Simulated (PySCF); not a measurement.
Gas-phase reaction: 2 GeF₃ + GeH₃F + F₂ = 3 GeHF₃

Energies from PySCF, thermal terms from the rigid-rotor harmonic-oscillator model, ideal gas at 1 bar. † marks an energy on the PBE0/def2-TZVP geometry and frequencies; other levels use their own. CCSD(T) freezes the core. Open shells (unrestricted): GeF₃ (multiplicity 2); the rest are closed-shell singlets. Ge: all electrons, no relativistic terms. GeF₃, GeHF₃: computed as isolated molecules; such fragments, hydroxides, amides, oligomers or adducts are transient or little studied in the gas. CCSD(T) isn't extrapolated to the basis-set limit.

```
level                ΔH°(298 K), kJ
-------------------  --------------
BLYP/def2-TZVP†          (withheld)
CCSD(T)/def2-TZVPP†            -974
M06-2X/def2-TZVP†              -991
PBE0/def2-TZVP           (withheld)
LDA/def2-TZVP†           (withheld)
ωB97X-V/def2-TZVP†             -957
```

Q: Fill in the missing entries.

A: 
- BLYP/def2-TZVP†, ΔH°(298 K), kJ: -856
- PBE0/def2-TZVP, ΔH°(298 K), kJ: -925
- LDA/def2-TZVP†, ΔH°(298 K), kJ: -945
